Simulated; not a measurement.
Level of theory: PBE0-D3(BJ)/def2-SVP run with an electronic-structure code. No frequencies were computed at this level.

Input for the program:
```yaml
crystal:
  periodic: [false, false, false]
  atoms:
    - { symbol: C, position_ang: [-0.895063, 2.213971, -1.508645] }
    - { symbol: O, position_ang: [-0.176624, 1.691161, -0.400447] }
    - { symbol: Ge, position_ang: [0.003625, -0.001173, -0.003373] }
    - { symbol: O, position_ang: [1.256125, -0.078702, 1.212503] }
    - { symbol: C, position_ang: [2.465931, 0.665519, 1.214475] }
    - { symbol: O, position_ang: [0.319467, -0.817778, -1.515664] }
    - { symbol: C, position_ang: [0.278989, -2.221494, -1.728978] }
    - { symbol: O, position_ang: [-1.387814, -0.800038, 0.689467] }
    - { symbol: C, position_ang: [-1.851062, -0.657511, 2.024571] }
    - { symbol: H, position_ang: [-0.59534, 1.730278, -2.438143] }
    - { symbol: H, position_ang: [-1.97059, 2.088754, -1.371691] }
    - { symbol: H, position_ang: [-0.653359, 3.276943, -1.552116] }
    - { symbol: H, position_ang: [2.278113, 1.726694, 1.052528] }
    - { symbol: H, position_ang: [3.149424, 0.302319, 0.44504] }
    - { symbol: H, position_ang: [2.911551, 0.516587, 2.199083] }
    - { symbol: H, position_ang: [-0.649125, -2.652057, -1.353784] }
    - { symbol: H, position_ang: [0.341781, -2.365863, -2.808467] }
    - { symbol: H, position_ang: [1.123109, -2.715045, -1.244324] }
    - { symbol: H, position_ang: [-1.048109, -0.828119, 2.741598] }
    - { symbol: H, position_ang: [-2.629376, -1.410557, 2.156839] }
    - { symbol: H, position_ang: [-2.271655, 0.336112, 2.189524] }
basis:
  gaussian: { orbitals: def2-svp }
hamiltonian:
  xc: pbe0
  dispersion: d3bj
relax:
  max_steps: 150
```

Output:

```
Functional definition: PBE0
2220 factors; integrals over basis functions are off by at most 3.5e-4 eV
mean field evaluation 1: about -69000.8448 eV, gradient 8.1e1 eV
mean field evaluation 2: about -68992.2690 eV, gradient 1.1e2 eV
mean field evaluation 4: about -69013.6249 eV, gradient 2.7e0 eV
mean field evaluation 8: about -69013.6962 eV, gradient 2.3e-1 eV
mean field evaluation 16: about -69013.6962 eV, gradient 1.5e-5 eV
mean field -69013.69622798 eV, -2536.2065572149 hartree, gradient 1.5e-5 eV, S^2 0.000000; 0 other end points of the search recorded, 0 dependent functions left out
reference -69013.69626707 eV, -2536.2065586512 hartree; 50, 50 occupied and 154, 154 virtual orbitals, 2220 factors
relax step   1: F+E_penalty+E_count = -69014.08875641 eV  Δ(F+E_penalty+E_count) = +0.000e0 eV  max|allowed force component| = 1.084e0 eV/Å  Δτ_max = 0.0000 Å  (27 SCF iters, accepted)
these checks for a lower state are left out or cut short: starts, cluster_reference, orbital_swaps, neighbouring_geometries, increment
2220 factors; integrals over basis functions are off by at most 3.7e-4 eV
mean field -69013.76533975 eV, -2536.2090970255 hartree, gradient 1.6e-5 eV, S^2 0.000000; 0 other end points of the search recorded, 0 dependent functions left out
reference -69013.76537849 eV, -2536.2090984493 hartree; 50, 50 occupied and 154, 154 virtual orbitals, 2220 factors
relax step   2: F+E_penalty+E_count = -69014.16138709 eV  Δ(F+E_penalty+E_count) = -7.263e-2 eV  max|allowed force component| = 4.788e-1 eV/Å  Δτ_max = 0.0372 Å  (29 SCF iters, accepted)
these checks for a lower state are left out or cut short: starts, cluster_reference, orbital_swaps, neighbouring_geometries, increment
2220 factors; integrals over basis functions are off by at most 3.7e-4 eV
mean field -69013.78394149 eV, -2536.2097806269 hartree, gradient 1.3e-5 eV, S^2 0.000000; 0 other end points of the search recorded, 0 dependent functions left out
reference -69013.78397968 eV, -2536.2097820304 hartree; 50, 50 occupied and 154, 154 virtual orbitals, 2220 factors
relax step   3: F+E_penalty+E_count = -69014.18537472 eV  Δ(F+E_penalty+E_count) = -2.399e-2 eV  max|allowed force component| = 1.063e-1 eV/Å  Δτ_max = 0.0528 Å  (29 SCF iters, accepted)
these checks for a lower state are left out or cut short: starts, cluster_reference, orbital_swaps, neighbouring_geometries, increment
2220 factors; integrals over basis functions are off by at most 3.7e-4 eV
mean field evaluation 32: about -69013.7836 eV, gradient 6.5e-1 eV
mean field -69013.78491545 eV, -2536.2098164192 hartree, gradient 1.0e-5 eV, S^2 0.000000; 0 other end points of the search recorded, 0 dependent functions left out
reference -69013.78495366 eV, -2536.2098178233 hartree; 50, 50 occupied and 154, 154 virtual orbitals, 2220 factors
relax step   4: F+E_penalty+E_count = -69014.18634214 eV  Δ(F+E_penalty+E_count) = -9.674e-4 eV  max|allowed force component| = 3.056e-2 eV/Å  Δτ_max = 0.0123 Å  (25 SCF iters, accepted)
these checks for a lower state are left out or cut short: starts, cluster_reference, orbital_swaps, neighbouring_geometries, increment
2220 factors; integrals over basis functions are off by at most 3.7e-4 eV
mean field -69013.78483594 eV, -2536.2098134971 hartree, gradient 1.6e-5 eV, S^2 0.000000; 0 other end points of the search recorded, 0 dependent functions left out
reference -69013.78487411 eV, -2536.2098149000 hartree; 50, 50 occupied and 154, 154 virtual orbitals, 2220 factors
relax step   5: F+E_penalty+E_count = -69014.18666364 eV  Δ(F+E_penalty+E_count) = -3.215e-4 eV  max|allowed force component| = 4.366e-3 eV/Å  Δτ_max = 0.0177 Å  (30 SCF iters, accepted)
these checks for a lower state are left out or cut short: starts, cluster_reference, orbital_swaps, neighbouring_geometries, increment
2220 factors; integrals over basis functions are off by at most 3.7e-4 eV
mean field -69013.78479198 eV, -2536.2098118819 hartree, gradient 1.6e-5 eV, S^2 0.000000; 0 other end points of the search recorded, 0 dependent functions left out
reference -69013.78483011 eV, -2536.2098132832 hartree; 50, 50 occupied and 154, 154 virtual orbitals, 2220 factors
relax step   6: F+E_penalty+E_count = -69014.18684690 eV  Δ(F+E_penalty+E_count) = -1.833e-4 eV  max|allowed force component| = 1.597e-2 eV/Å  Δτ_max = 0.0253 Å  (30 SCF iters, accepted)
these checks for a lower state are left out or cut short: starts, cluster_reference, orbital_swaps, neighbouring_geometries, increment
2220 factors; integrals over basis functions are off by at most 3.7e-4 eV
mean field -69013.78483781 eV, -2536.2098135662 hartree, gradient 1.6e-5 eV, S^2 0.000000; 0 other end points of the search recorded, 0 dependent functions left out
reference -69013.78487592 eV, -2536.2098149664 hartree; 50, 50 occupied and 154, 154 virtual orbitals, 2220 factors
relax step   7: F+E_penalty+E_count = -69014.18692644 eV  Δ(F+E_penalty+E_count) = -7.953e-5 eV  max|allowed force component| = 1.234e-2 eV/Å  Δτ_max = 0.0196 Å  (30 SCF iters, accepted)
these checks for a lower state are left out or cut short: starts, cluster_reference, orbital_swaps, neighbouring_geometries, increment
2220 factors; integrals over basis functions are off by at most 3.7e-4 eV
mean field -69013.78488955 eV, -2536.2098154675 hartree, gradient 1.8e-5 eV, S^2 0.000000; 0 other end points of the search recorded, 0 dependent functions left out
reference -69013.78492764 eV, -2536.2098168671 hartree; 50, 50 occupied and 154, 154 virtual orbitals, 2220 factors
relax step   8: F+E_penalty+E_count = -69014.18695666 eV  Δ(F+E_penalty+E_count) = -3.022e-5 eV  max|allowed force component| = 4.147e-3 eV/Å  Δτ_max = 0.0091 Å  (22 SCF iters, accepted)
2220 factors; integrals over basis functions are off by at most 3.7e-4 eV
mean field evaluation 64: about -69013.7310 eV, gradient 1.8e-1 eV
mean field -69013.78488955 eV, -2536.2098154675 hartree, gradient 1.8e-5 eV, S^2 0.000000; 1 other end points of the search recorded, 0 dependent functions left out
reference -69013.78492764 eV, -2536.2098168671 hartree; 50, 50 occupied and 154, 154 virtual orbitals, 2220 factors
Total energy: -69014.18699474 eV, -2536.2245925607 hartree
Atom 0 at    -0.906177     2.181470    -1.425792 Å, force    -0.000001    -0.000815     0.004016 eV/Å
Atom 1 at    -0.177374     1.715063    -0.315035 Å, force     0.000577    -0.000615    -0.003050 eV/Å
Atom 2 at     0.000406    -0.000439     0.000071 Å, force    -0.000038    -0.000070     0.000089 eV/Å
Atom 3 at     1.235055    -0.156010     1.235067 Å, force     0.001335     0.003811    -0.000145 eV/Å
Atom 4 at     2.428265     0.588901     1.172341 Å, force    -0.002314    -0.004147    -0.000866 eV/Å
Atom 5 at     0.372721    -0.755016    -1.538039 Å, force    -0.002474    -0.002154     0.000511 eV/Å
Atom 6 at     0.333835    -2.153906    -1.693303 Å, force     0.002337     0.003512     0.000670 eV/Å
Atom 7 at    -1.429051    -0.805544     0.618407 Å, force     0.001634    -0.000157     0.002911 eV/Å
Atom 8 at    -1.856033    -0.616341     1.946707 Å, force    -0.000462     0.001301    -0.003289 eV/Å
Atom 9 at    -0.621290     1.662716    -2.356847 Å, force     0.000593     0.000350     0.000339 eV/Å
Atom 10 at    -1.994616     2.060517    -1.280927 Å, force    -0.000563     0.000107    -0.001095 eV/Å
Atom 11 at    -0.695320     3.255021    -1.546484 Å, force    -0.000318     0.000335    -0.000587 eV/Å
Atom 12 at     2.240906     1.656747     0.968028 Å, force    -0.000642    -0.000605     0.000648 eV/Å
Atom 13 at     3.111503     0.202110     0.395224 Å, force     0.000483     0.001007    -0.000143 eV/Å
Atom 14 at     2.935586     0.504111     2.145466 Å, force     0.000608     0.000267     0.000210 eV/Å
Atom 15 at    -0.590732    -2.591955    -1.280479 Å, force     0.000012     0.000636    -0.000527 eV/Å
Atom 16 at     0.375856    -2.379496    -2.769816 Å, force     0.000010    -0.000787    -0.000251 eV/Å
Atom 17 at     1.196420    -2.643552    -1.206974 Å, force    -0.000432    -0.001034     0.000203 eV/Å
Atom 18 at    -1.029388    -0.729100     2.668617 Å, force    -0.000787    -0.000561    -0.001319 eV/Å
Atom 19 at    -2.620748    -1.375542     2.171172 Å, force     0.000087     0.000303     0.000697 eV/Å
Atom 20 at    -2.309826     0.380245     2.092589 Å, force     0.000356    -0.000685     0.000978 eV/Å
Dipole moment:    -0.000305     0.000272    -0.000154 e Å
```

Cost: about 5 core-minutes (a rough figure).
